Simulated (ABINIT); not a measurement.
## A self-consistent single point of Mg2Si (Fm-3m, 3 atoms in the cell) with ABINIT

Level of theory: LDA (PW92), norm-conserving pseudopotentials (PseudoDojo nc-sr-04 LDA standard) (plane waves; ABINIT).

This input was run:

```
# Mg2Si, PseudoDojo nc-sr-04 LDA standard
pp_dirpath "./"
pseudos "Mg.upf, Si.upf"
acell 8.4596569620 8.4596569620 8.4596569620
rprim
         0.0000000000    0.7071067812    0.7071067812
         0.7071067812   -0.0000000000    0.7071067812
         0.7071067812    0.7071067812    0.0000000000
natom 3
ntypat 2
znucl 12 14
typat 1 1 2
xcart
         2.9909404022    2.9909404022    2.9909404022
         8.9728212065    8.9728212065    8.9728212065
         0.0000000000    0.0000000000    0.0000000000
ecut 42 Ha
occopt 3
tsmear 0.00036749
nband 17
kptopt 1
ngkpt 3 3 3
nshiftk 1
shiftk 0 0 0
nstep 100
tolvrs 1.0e-10
prtwf 0
prtden 0
```

Output (repeated stretches shortened):

```
 Symmetries : space group Fm -3 m (#225); Bravais cF (face-center cubic)

 -outvars: echo values of preprocessed input variables --------
            acell      8.4596569620E+00  8.4596569620E+00  8.4596569620E+00 Bohr
             ecut      4.20000000E+01 Hartree
              ixc       -1012
         kptrlatt        3    0    0      0    3    0      0    0    3
          kptrlen      2.53789709E+01
            natom           3
            nband          17
            ngfft          50      50      50
             nkpt           4
            nstep         100
             nsym          48
           ntypat           2
           occopt           3
            rprim      0.0000000000E+00  7.0710678120E-01  7.0710678120E-01
                       7.0710678120E-01 -0.0000000000E+00  7.0710678120E-01
                       7.0710678120E-01  7.0710678120E-01  0.0000000000E+00
          spgroup         225
           tolvrs      1.00000000E-10
           tsmear      3.67490000E-04 Hartree
            typat      1  1  2
             xred      2.5000000000E-01  2.5000000000E-01  2.5000000000E-01
                       7.5000000000E-01  7.5000000000E-01  7.5000000000E-01
                       0.0000000000E+00  0.0000000000E+00  0.0000000000E+00
            znucl       12.00000   14.00000

== DATASET  1 ==================================================================

 Real(R)+Recip(G) space primitive vectors, cartesian coordinates (Bohr,Bohr^-1):
 R(1)=  0.0000000  5.9818808  5.9818808  G(1)= -0.0835858  0.0835858  0.0835858
 R(2)=  5.9818808  0.0000000  5.9818808  G(2)=  0.0835858 -0.0835858  0.0835858
 R(3)=  5.9818808  5.9818808  0.0000000  G(3)=  0.0835858  0.0835858 -0.0835858
 Unit cell volume ucvol=  4.2809806E+02 bohr^3
 Angles (23,13,12)=  6.00000000E+01  6.00000000E+01  6.00000000E+01 degrees

 getcut: wavevector=  0.0000  0.0000  0.0000  ngfft=  50  50  50
         ecut(hartree)=     42.000   => boxcut(ratio)=   2.02675

12 -1012 1 -1 1510                            pspcod,pspxc,lmax,lloc,mmax
     nproj     2     2     0

12 -1012 2 -1 1510                            pspcod,pspxc,lmax,lloc,mmax
     nproj     2     2     2

   6.03353994E+02                                ecore*ucvol(ha*bohr**3)

_setup2: Arith. and geom. avg. npw (full set) are    5561.370    5561.278

--- !BeginCycle
solver: {iscf: 7, nstep: 100, nline: 4, wfoptalg: 0, }
tolerances: {tolvrs: 1.00E-10, }
...

     iter   Etot(hartree)      deltaE(h)  residm     vres2
 ETOT  1  -122.71697676399    -1.227E+02 4.235E-01 3.633E+02
 ETOT  2  -122.81976844762    -1.028E-01 4.612E-03 6.351E+00
 ETOT  3  -122.82053718798    -7.687E-04 2.678E-04 1.391E-01
 ETOT  4  -122.82055114774    -1.396E-05 1.710E-04 2.537E-02
 ETOT  5  -122.82055351726    -2.370E-06 1.204E-05 1.994E-03
 ETOT  6  -122.82055367736    -1.601E-07 1.943E-05 3.613E-05
 ETOT  7  -122.82055368342    -6.064E-09 1.379E-06 6.098E-07
 ETOT  8  -122.82055368353    -1.034E-10 2.348E-06 8.353E-10
 ETOT  9  -122.82055368353    -3.340E-12 1.800E-07 8.567E-12

 At SCF step    9       vres2   =  8.57E-12 < tolvrs=  1.00E-10 =>converged.

 Cartesian components of stress tensor (hartree/bohr^3)
  sigma(1 1)=  6.13545233E-05  sigma(3 2)=  0.00000000E+00
  sigma(2 2)=  6.13545233E-05  sigma(3 1)=  0.00000000E+00
  sigma(3 3)=  6.13545233E-05  sigma(2 1)=  0.00000000E+00

 ----iterations are completed or convergence reached----

 reduced coordinates (array xred) for    3 atoms
       0.250000000000      0.250000000000      0.250000000000
       0.750000000000      0.750000000000      0.750000000000
       0.000000000000      0.000000000000      0.000000000000
 cartesian forces (eV/Angstrom) at end:
    1     -0.00000000000000     0.00000000000000    -0.00000000000000
    2      0.00000000000000     0.00000000000000    -0.00000000000000
    3     -0.00000000000000    -0.00000000000000     0.00000000000000
 frms,max,avg= 6.4229906E-30 1.5069528E-29   0.000E+00  0.000E+00  0.000E+00 e/A
 length scales=  8.459656962000  8.459656962000  8.459656962000 bohr
              =  4.476657656780  4.476657656780  4.476657656780 angstroms
 Fermi (or HOMO) energy (hartree) =   0.16778   Average Vxc (hartree)=  -0.33579
 Eigenvalues (hartree) for nkpt=   4  k points:
 kpt#   1, nband= 17, wtk=  0.03704, kpt=  0.0000  0.0000  0.0000 (reduced coord)
  -2.61769   -2.61757   -1.42091   -1.42091   -1.42091   -1.42035   -1.42035   -1.42035
  -0.18058    0.15758    0.15758    0.15758    0.22141    0.24658    0.24658    0.24658
   0.36375
      occupation numbers for kpt#   1
   2.00000    2.00000    2.00000    2.00000    2.00000    2.00000    2.00000    2.00000
   2.00000    2.00000    2.00000    2.00000    0.00000    0.00000    0.00000    0.00000
   0.00000
 prteigrs : prtvol=0 or 1, do not print more k-points.

--- !EnergyTerms
comment             : Components of total free energy in Hartree
kinetic             :  6.91977991185482E+01
hartree             :  4.59334609734832E+01
xc                  : -1.69380622691569E+01
Ewald energy        : -5.58597949321772E+01
psp_core            :  1.40938268364006E+00
local_psp           : -1.30854470934508E+02
non_local_psp       : -3.57088683233580E+01
internal            : -1.22820553683529E+02
'-kT*entropy'       : -1.47383439834243E-15
total_energy        : -1.22820553683529E+02
total_energy_eV     : -3.34211723218025E+03
band_energy         : -2.73501263295261E+01
...

-Cartesian components of stress tensor (GPa)         [Pressure= -1.8051E+00 GPa]
- sigma(1 1)=  1.80511209E+00  sigma(3 2)=  0.00000000E+00
- sigma(2 2)=  1.80511209E+00  sigma(3 1)=  0.00000000E+00
- sigma(3 3)=  1.80511209E+00  sigma(2 1)=  0.00000000E+00

 Calculation completed.
```

The run converged in 9 iterations.

The starting cell has typed, rounded lattice constants, without a prior relaxation at this level. Its lattice was rescaled by up to half a per cent.
